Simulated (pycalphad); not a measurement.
Effect of Li content in Al-Li-Mg

Source of the numbers: pycalphad with the COST 507 light-alloy database (1999); pressure 1 atm. These are 1990s assessments: newer ones move some temperatures and phases. Phase fractions are per mole of atoms. Diffusion is slow at the low end, where real alloys seldom reach equilibrium.

```
alloy                    liquidus (°C)  first solid  solidus (°C)     phases at 107 °C
-----------------------  -------------  -----------  ------------  -------------------
Al-0.37Li-0.32Mg (at.%)            659          fcc           656             fcc 1.00
Al-0.56Li-0.32Mg (at.%)            659          fcc           656             fcc 1.00
Al-0.75Li-0.32Mg (at.%)            659          fcc           656             fcc 1.00
Al-1.12Li-0.32Mg (at.%)            659          fcc           656  fcc 0.99, ALLI 0.01
Al-1.5Li-0.32Mg (at.%)             659          fcc           656  fcc 0.98, ALLI 0.02
Al-2.25Li-0.32Mg (at.%)            659          fcc           656  fcc 0.97, ALLI 0.03
```

Database names, with the compositions (at.%) that they take in these runs: ALLI: Al 52 Li 47.
